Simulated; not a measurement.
## A series of runs on SiRu (I4_1md, 4 atoms in the cell)

```xyz
4
Lattice="-1.6156 1.6156 5.4697 1.6156 -1.6156 5.4697 1.6156 1.6156 -5.4697" Properties=species:S:1:pos:R:3 pbc="T T T"
Ru     0.0000     0.0000     8.2045
Ru     0.0000     1.6156     0.0000
Si     0.0000     0.0000     1.8159
Si     0.0000     1.6156     4.5508
```

Base run A: the program with PBE, self-consistent single point.

Its settings: kpoints.mp_grid.grid = 14 14 14; hamiltonian.xc = pbe; hamiltonian.pseudopotentials = {kind: paw} (the program's default PAW files); scf.occupations.method = fermi_dirac; scf.occupations.width = 0.1 eV.

The starting cell was generated: these elements placed on a structure prototype, without a prior relaxation; it need not be a known phase or ordering of this composition. Spin polarisation is off. In the base run, with a pressure of about -4 GPa the cell is away from its equilibrium volume at this level. The program's pressure includes its estimate of the finite-basis (Pulay) stress.

Total energies depend on the potentials, the functional and any Hubbard or dispersion term, so they are compared only between runs that share all of them.

Run A gave: pressure (GPa) -4.07; largest force (eV/Å) 0.095.

Runs:
- B: magnetization.noncollinear: default → true; magnetization.spin_orbit: default → true [PBE with spin-orbit coupling]
- C: hamiltonian.pseudopotentials: {kind: paw} (the program's default PAW files) → {kind: paw_fr}; magnetization.noncollinear: default → true; magnetization.spin_orbit: default → false
- D: hamiltonian.xc: pbe → lda; magnetization.noncollinear: default → true; magnetization.spin_orbit: default → true [LDA (PW92) with spin-orbit coupling]

Task: What does run D change against A?

Result: The pressure goes from -4.07 to -13.73 GPa and the largest force goes from 0.095 to 0.115 eV/Å.

| run | pressure (GPa) | largest force (eV/Å) |
|---|---|---|
| A | -4.07 | 0.095 |
| B | -4.01 | 0.095 |
| C | -4.07 | 0.095 |
| D | -13.73 | 0.115 |

Keys are those of the program.
